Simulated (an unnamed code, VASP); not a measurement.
# Cross-check of HfGe between VASP and the unnamed code, part 2 of 2

Wanted: the spread between two codes on one cell, functional and k mesh. The cell is generated by rule, not measured, and may not be a known phase. The cell is taken from a series of runs on this material, whose earlier steps may have relaxed, scaled, displaced or heated it; both programs get it as it stands.

VASP 6.6.1 and the unnamed code.

So far: Set-up; VASP: relaxation of cell and atoms, PBEsol, pair 1; the unnamed code: relaxation of cell and atoms, PBEsol, pair 1; Side by side.

## Step 5: VASP: relaxation of cell and atoms, PBEsol, pair 2

Level of this step: PBEsol; plane waves and PAW (Hf_pv, Ge_d); invented cell (VASP).

The relaxed volume is the usual yardstick between codes: in a stiff, nearly cubic crystal its relative difference is about their pressure difference at one cell divided by the bulk modulus.

Input file INCAR:

```
SYSTEM = HfGe
PREC = Accurate
ENCUT = 500
EDIFF = 1E-07
NELM = 120
ISMEAR = 1
SIGMA = 0.2
LREAL = .FALSE.
ALGO = Normal
GGA = PS
NBANDS = 30
LASPH = .TRUE.
LORBIT = 11
LWAVE = .FALSE.
LCHARG = .FALSE.
ISIF = 3
IBRION = 2
NSW = 80
EDIFFG = -0.005
GGA_COMPAT = .FALSE.
NELMIN = 4
KPAR = 2
```

Input file POSCAR:

```
HfGe
1.0
    1.9520710000     -2.4708110000      0.0000000000
    1.9520710000      2.4708110000      0.0000000000
    0.0000000000      0.0000000000      7.5466880000
Hf Ge
2 2
Direct
    0.9666696481      0.0333303519      0.7500000000
    0.0333303519      0.9666696481      0.2500000000
    0.5000000000      0.5000000000      0.5000000000
    0.5000000000      0.5000000000      0.0000000000
```

Input file KPOINTS:

```
Automatic mesh
0
Gamma
14 14 6
0 0 0
```

The projector-augmented-wave data sets are Hf_pv and Ge_d (PBE family, release 64).

Command:

```console
$ mpirun -np 2 vasp_std
```

Numbers of over 12 decimals in the logs are rounded to 6 here.

The program printed:

```text
[banner, memory and clock lines left out]
running    2 mpi-ranks, on    1 nodes
[...]
[... a notice as in an earlier step ...]

 LDA part: xc-table for (Slater+PW92), standard interpolation
 POSCAR, INCAR and KPOINTS ok, starting setup
[...]
entering main loop
       N       E                     dE             d eps       ncg     rms          rms(c)
DAV:   1     0.397236733782E+03    0.39724E+03   -0.23899E+04 16616   0.359E+03
DAV:   2     0.268858349144E+02   -0.37035E+03   -0.35694E+03 13760   0.749E+02
DAV:   3    -0.313433889404E+02   -0.58229E+02   -0.56068E+02 15968   0.176E+02
DAV:   4    -0.342712957113E+02   -0.29279E+01   -0.28831E+01 16994   0.405E+01
[...]
DAV:  12    -0.330483369927E+02    0.28564E-06   -0.48539E-06 17540   0.209E-02    0.241E-02
DAV:  13    -0.330483365097E+02    0.48306E-06   -0.16156E-06 18392   0.935E-03    0.180E-03
DAV:  14    -0.330483365107E+02   -0.10123E-08   -0.66708E-08  9736   0.214E-03
   1 F= -.33048337E+02 E0= -.33048892E+02  d E =-.330483E+02
[... from here on, the cycles between the ionic steps are left out ...]
   2 F= -.33048338E+02 E0= -.33048862E+02  d E =-.139517E-05
   3 F= -.33048603E+02 E0= -.33049143E+02  d E =-.266693E-03
   8 F= -.33048758E+02 E0= -.33049245E+02  d E =-.619909E-04
   9 F= -.33048797E+02 E0= -.33049268E+02  d E =-.100839E-03
  10 F= -.33048809E+02 E0= -.33049280E+02  d E =-.123762E-04
  11 F= -.33048831E+02 E0= -.33049299E+02  d E =-.342829E-04
  12 F= -.33048805E+02 E0= -.33049267E+02  d E =-.844349E-05
  13 F= -.33048833E+02 E0= -.33049299E+02  d E =-.365050E-04
  14 F= -.33048847E+02 E0= -.33049313E+02  d E =-.140081E-04
  15 F= -.33048878E+02 E0= -.33049342E+02  d E =-.443975E-04
  16 F= -.33048887E+02 E0= -.33049349E+02  d E =-.534045E-04
  17 F= -.33048891E+02 E0= -.33049354E+02  d E =-.578155E-04
  18 F= -.33048894E+02 E0= -.33049357E+02  d E =-.302281E-05
 trial-energy change:   -0.000003  1 .order   -0.000003   -0.000009    0.000003
 step:   0.4621(harm=  0.4621)  dis= 0.00016  next Energy=   -33.048894 (dE=-0.321E-05)
 reached required accuracy - stopping structural energy minimisation
```

Parts of OUTCAR (step 5):

```text
  Total       -0.0094621     -0.0045756     -0.0064794      0.0000000      0.0000000      0.0000000
  in kB       -0.2089296     -0.1010317     -0.1430698      0.0000000      0.0000000      0.0000000
  external PRESSURE =      -0.1510104 kB  Pullay stress =       0.0000000 kB

 POSITION                                       TOTAL-FORCE (eV/Angst)
 -----------------------------------------------------------------------------------
      1.95280     -2.31571      5.65872         0.000000     -0.000471     -0.000000
      1.95280      2.31571      1.88624         0.000000      0.000471      0.000000
      1.95280     -0.00000      3.77248        -0.000000     -0.000000      0.000000
      1.95280     -0.00000      0.00000         0.000000      0.000000      0.000000
 -----------------------------------------------------------------------------------
    total drift:                                0.000000     -0.000000     -0.000000

  FREE ENERGIE OF THE ION-ELECTRON SYSTEM (eV)
  ---------------------------------------------------
  free  energy   TOTEN  =       -33.0488939902 eV

  energy  without entropy=      -33.0502835538  energy(sigma->0) =      -33.04935718

[... 2 parts as in an earlier step ...]

[... 2 further parts left out ...]
[key lines of the parts left out:]
E-fermi :   6.5926
```

## Step 6: unnamed code: relaxation of cell and atoms, PBEsol, pair 2

The same cell, functional, mesh and smearing now go to the unnamed code, which takes its cutoff from its data sets.

The cell is taken from a series of runs on this material, whose earlier steps may have relaxed, scaled, displaced or heated it; both programs get it as it stands.

Input file input.yaml:

```yaml
crystal:
  lattice:
    - [1.9520705905, -2.4708107638, 0.0]
    - [1.9520705905, 2.4708107638, 0.0]
    - [0.0, 0.0, 7.5466882338]
  atoms:
    - { symbol: Hf, position: [0.9666697894, 0.0333302106, 0.75] }
    - { symbol: Hf, position: [0.0333302106, 0.9666697894, 0.25] }
    - { symbol: Ge, position: [0.5, 0.5, 0.5] }
    - { symbol: Ge, position: [0.5, 0.5, 0.0] }
kpoints:
  mp_grid: { grid: [14, 14, 6] }
hamiltonian:
  xc: pbesol
scf:
  occupations: { method: methfessel_paxton, width: 0.2 }
output:
  forces: true
  stress: true
  eigenvalues: true
relax:
  adjacent_minimum: "off"
  f_tol: 0.001
  max_steps: 60
  cell: { stress_tol: 0.01 }
```

Command:

```console
$ dft run input.yaml --threads 4 --pin off --max-ram 7168MiB --backend cpu --events-out ev --progress --plain --runs-dir out
```

The program printed:

```text
[...]
Crystal: 4 atoms, lattice volume = 72.798 Å³
Basis set: ecut = 420 eV, 1427 PW (Γ), exchange–correlation on 48×48×108 points (8 copies of the dense FFT grid, shifted against one another)
Bands: 48, of which v1, the nominal top of the filled ones, is band 40 counted from 1 (39 counted from 0)
Symmetry: 8 space group operations
[...]
k-points: 228 of 1176
[...]
cell:  # Å, volume = 72.7469 Å³
    - [1.953085, -2.466055, -1.3226068704903878e-19]
    - [1.953085, 2.466055, -1.3226068704900594e-19]
    - [-5.113186867343262e-19, 0, 7.551977]
  atoms:
    - { symbol: Hf, position: [0.971243, 0.028757, 0.750000] }
    - { symbol: Hf, position: [0.028757, 0.971243, 0.250000] }
    - { symbol: Ge, position: [0.5, 0.5, 0.500000] }
    - { symbol: Ge, position: [0.5, 0.5, 0.0] }
[key lines of the parts left out:]
SCF converged after 6 iterations
Free energy (F): -39705.197833 eV
Fermi energy:    18.020027 eV
P = ⅓ Tr σ = 0.0003 GPa (0.003 kbar)
```

Run time: 39 s. Hardware: 4 threads of Intel Xeon 6975P-C (Granite Rapids), shared host; peak memory 0.94 GiB.

## Step 7: Side by side

What differs besides the data sets and the points named for the pairs above, as far as they apply: the data sets hold 80 valence electrons in the unnamed code (on its default PAW (the set named soft_2) files) and 48 in VASP. Total energies have different zeros and are not compared.

The two programs side by side:

```
                                         quantity  unnamed  VASP  difference
                                      volume (Å³)   72.75  72.56     +0.26 %
edge a after relaxation, in the typed setting (Å)   3.146  3.143     +0.10 %
edge c after relaxation, in the typed setting (Å)   7.552  7.545     +0.09 %
```

## Step 8: What came out

```yaml
difference_in_volume_relaxation_of_cell_and_atoms_pbesol_pair_1: 0.25 %
difference_in_volume_relaxation_of_cell_and_atoms_pbesol_pair_2: 0.26 %
```

What this shows: The difference in volume is 0.26 % (relaxation of cell and atoms, PBEsol, pair 2), within the 1.2 % picked in this series as the mark of a large difference, as far as the stopping tolerances let one tell. The data sets hold unlike numbers of valence electrons (80 in the unnamed code and 48 in VASP), so part of the differences may come from the potentials. Such differences can come from data sets, numerical settings and the points named under the comparisons, not from the functional's error against experiment.

[Lines on the potential files, build, host, timing and source positions are cut from VASP's logs without a mark.]

[Logs are printed without paths, hosts, clocks, repeated set-up lines and the standing remarks that a program may print on its own settings, such as how far it seeks lower states.]

[Hosts, paths, dates, database ids (printed as entryN), source tags and the programs' standing remarks are cut or masked in the printed files.]

[VASP runs that did not converge can be left out without a line of their own.]
